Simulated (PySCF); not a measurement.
CCl₂F₂, SMILES FC(F)(Cl)Cl. Atoms are numbered in the order given.

```xyz
5

F      0.0000    -1.0844     1.1314
C      0.0000     0.0000     0.3485
F      0.0000     1.0844     1.1314
Cl    -1.4723     0.0000    -0.6605
Cl     1.4723     0.0000    -0.6605
```
Charge 0, spin multiplicity 1.

Coordinates come from a PBE-D3(BJ)/def2-SVP optimisation.

These are B3LYP/pcJ-1 run with PySCF values and carry that method's errors.

Isotropic couplings with Fermi-contact, spin-dipole and both spin-orbit terms, one fixed conformer, no vibrational averaging. Isotopes: 13C, 19F.

Computed spin–spin coupling constants:
```
pair   bonds apart  J (Hz)
-----  -----------  ------
F1–C2            1  -440.3
C2–F3            1  -440.3
F1–F3            2     1.0
```
